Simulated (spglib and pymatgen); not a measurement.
## BaCrF5: a form to analyse

This cell was written in a non-standard basis with a shifted origin.

```xyz
28
Lattice="0.0000 0.0000 -13.9632 4.8968 0.0000 0.0000 0.0000 -5.7157 0.0000" Properties=species:S:1:pos:R:3 pbc="T T T"
Ba     3.4591    -1.2552   -13.0599
Ba     0.7589    -4.1131   -10.5005
Ba     1.0107    -2.2819    -3.5189
Ba     3.2073    -5.1397    -6.0783
Cr     1.2519    -2.3566    -7.1145
Cr     2.9661    -5.2144    -2.4827
Cr     0.5177    -4.0384    -0.1329
Cr     3.7003    -1.1805    -9.4643
F      4.5144    -5.3190    -1.2923
F      2.0660    -3.9338    -1.3233
F      3.6981    -0.7646    -3.6887
F      2.2359    -0.9271    -1.4911
F      4.6843    -2.6100    -1.1245
F      4.4305    -5.4679    -8.4727
F      2.7432    -2.3227    -5.9532
F      3.0529    -2.6214   -10.5373
F      0.6045    -0.9157    -6.0415
F      1.4748    -5.1805    -3.6440
F      2.1520    -1.0760    -8.2739
F      3.6135    -3.7735    -3.5557
F      2.9682    -5.6303   -10.6703
F      0.5198    -3.6225    -5.9085
F      1.1651    -5.4793   -13.0231
F      1.9821    -3.7849    -8.1061
F      1.2498    -2.7725   -12.8901
F      0.2948    -1.2144   -10.6256
F      4.6004    -2.4611    -8.3049
F      3.9232    -4.0723   -12.9348
```

Problem. What is the symmetry of this crystal? Give space group, standard cell and sites.

Solution. Orthorhombic, point group 222, Pearson symbol oP28; the primitive cell holds 28 atoms. Sites, in one of the equivalent choices of origin:

Space group P2₁2₁2₁ (No. 19); a = 4.897 Å, b = 5.716 Å, c = 13.963 Å, α = 90.00°, β = 90.00°, γ = 90.00°

```json
[
 {"atom": "Ba", "site": "4a", "symmetry": "1", "x": "0.7757", "y": "0.3398", "z": "0.1583"},
 {"atom": "Cr", "site": "4a", "symmetry": "1", "x": "0.3250", "y": "0.1471", "z": "0.5841"},
 {"atom": "F", "site": "4a", "symmetry": "1", "x": "0.0259", "y": "0.1028", "z": "0.0131"},
 {"atom": "F", "site": "4a", "symmetry": "1", "x": "0.3245", "y": "0.0744", "z": "0.1705"},
 {"atom": "F", "site": "4a", "symmetry": "1", "x": "0.3072", "y": "0.6008", "z": "0.1610"},
 {"atom": "F", "site": "4a", "symmetry": "1", "x": "0.1295", "y": "0.3470", "z": "0.3327"},
 {"atom": "F", "site": "4a", "symmetry": "1", "x": "0.0088", "y": "0.1288", "z": "0.4989"}
]
```

The structure is the DFT-relaxed one (GGA, GGA+U or r2SCAN) of Materials Project entry mp-541031. Analysis: spglib and pymatgen, 0.01 Å.
